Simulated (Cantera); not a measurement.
What does this Cantera script print?

```python
import numpy as np
import cantera as ct

gas_names = """
    O2 F2
""".split()
cond_names = """
    Li(L) LiF(L) Li2O(L)
""".split()


def load(file, names, dense=False):
    # The tables refer to 1 bar. Condensed volumes are neglected.
    table = {s.name: s for s in ct.Species.list_from_file(file)}
    out = []
    for n in names:
        d = dict(table[n].input_data)
        d["thermo"] = dict(d["thermo"], **{"reference-pressure": 1e5})
        if dense:
            d["equation-of-state"] = {"model": "constant-volume", "density": "1e6 g/cm^3"}
        out.append(ct.Species.from_dict(d))
    return out


species = {s.name: s for s in load("nasa_gas.yaml", gas_names) + load("nasa_condensed.yaml", cond_names)}
T = 1900
g = {n: (s.thermo.h(T) - T * s.thermo.s(T)) / (ct.gas_constant * T * np.log(10)) for n, s in species.items()}
valid = cond_names  # the entries whose range holds T


def stable(la, lb):
    # potentials (over RT ln 10) of the two non-metals from log10 p(O2) and log10 p(F2) in bar
    mu = {}
    mu["O"] = (g["O2"] + la) / 2
    mu["F"] = (g["F2"] + lb) / 2
    cost = {}
    for n in valid:
        c = species[n].composition
        cost[n] = (g[n] - sum(c.get(e, 0) * m for e, m in mu.items())) / c["Li"]
    return min(cost, key=cost.get)


results = []
for lb in [0, -2.3, -4.7, -7, -9.3, -11.7, -14, -16.3, -18.7, -21]:
    row = [stable(la, lb) for la in [-17, -16.1, -15.2, -14.3, -13.4, -12.5, -11.6, -10.7, -9.8, -8.9, -8.1, -7.2, -6.3, -5.4, -4.5, -3.6, -2.7, -1.8, -0.9, 0]]
    results.append(row)
    print(f"{lb:6.1f}  " + " ".join(f"{valid.index(n):x}" for n in row))
print("key: " + ", ".join(f"{i:x} {n}" for i, n in enumerate(valid)))
```

It prints:

```
   0.0  1 1 1 1 1 1 1 1 1 1 1 1 1 1 1 1 1 1 1 1
  -2.3  1 1 1 1 1 1 1 1 1 1 1 1 1 1 1 1 1 1 1 1
  -4.7  1 1 1 1 1 1 1 1 1 1 1 1 1 1 1 1 1 1 1 1
  -7.0  1 1 1 1 1 1 1 1 1 1 1 1 1 1 1 1 1 1 1 1
  -9.3  1 1 1 1 1 1 1 1 1 1 1 1 1 1 1 1 1 1 1 1
 -11.7  1 1 1 1 1 1 1 1 1 1 1 1 1 1 1 1 1 1 1 1
 -14.0  1 1 1 1 1 1 1 1 1 1 1 1 1 1 1 1 1 1 1 1
 -16.3  1 1 1 1 1 1 1 1 1 1 1 1 1 1 1 1 1 1 2 2
 -18.7  1 1 1 1 1 1 1 1 1 1 1 1 1 2 2 2 2 2 2 2
 -21.0  1 1 1 1 1 1 1 2 2 2 2 2 2 2 2 2 2 2 2 2
key: 0 Li(L), 1 LiF(L), 2 Li2O(L)
```

Cantera with NASA thermochemical tables; ideal gases at 1 bar, condensed phases pure. Not in the tables: the peroxide. Part of the grid cannot be reached: there another gas would pass 10 bar, or a non-metal would condense.
